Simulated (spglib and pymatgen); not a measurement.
Simulated powder pattern, Cu Kα1, λ = 1.54056 Å (kinematic, ideal powder, no thermal factors, no anomalous dispersion; the 14 strongest lines at most, above 1 %, up to 2θ = 90°):

```json
[
 {"2θ (°)": "23.76", "I/Imax (%)": "17"},
 {"2θ (°)": "29.85", "I/Imax (%)": "76"},
 {"2θ (°)": "33.50", "I/Imax (%)": "100"},
 {"2θ (°)": "35.41", "I/Imax (%)": "85"},
 {"2θ (°)": "42.80", "I/Imax (%)": "21"},
 {"2θ (°)": "47.17", "I/Imax (%)": "89"},
 {"2θ (°)": "47.56", "I/Imax (%)": "41"},
 {"2θ (°)": "51.82", "I/Imax (%)": "41"},
 {"2θ (°)": "54.58", "I/Imax (%)": "15"},
 {"2θ (°)": "55.48", "I/Imax (%)": "23"},
 {"2θ (°)": "59.72", "I/Imax (%)": "18"},
 {"2θ (°)": "60.67", "I/Imax (%)": "35"},
 {"2θ (°)": "74.92", "I/Imax (%)": "16"},
 {"2θ (°)": "79.69", "I/Imax (%)": "15"}
]
```

Problem. To which candidate does the pattern belong?
(A) Cu3Sn, Fm-3m (No. 225), a = b = c = 6.1661 Å, α = β = γ = 90.00°
(B) CaCu, P2₁/m (No. 11), a = 5.7872 Å, b = 4.1883 Å, c = 19.5581 Å, α = γ = 90.00°, β = 94.56°
(C) CuAs2, Pnnm (No. 58), a = 4.8060 Å, b = 5.9606 Å, c = 3.8207 Å, α = β = γ = 90.00°
(D) Cu3P, P-3c1 (No. 165), a = b = 6.9086 Å, c = 7.1293 Å, α = β = 90.00°, γ = 120.00°

Solution. C, CuAs2, Pnnm (No. 58), a = 4.8060 Å, b = 5.9606 Å, c = 3.8207 Å, α = β = γ = 90.00°

Other candidates: CaCu, DFT-relaxed, Materials Project mp-30471; Cu3Sn, DFT-relaxed, Materials Project mp-838; Cu3P, DFT-relaxed, Materials Project mp-14012.

Coordinates from mp-21859 of the Materials Project (computed, not measured). Worked out with spglib and pymatgen to 0.01 Å.
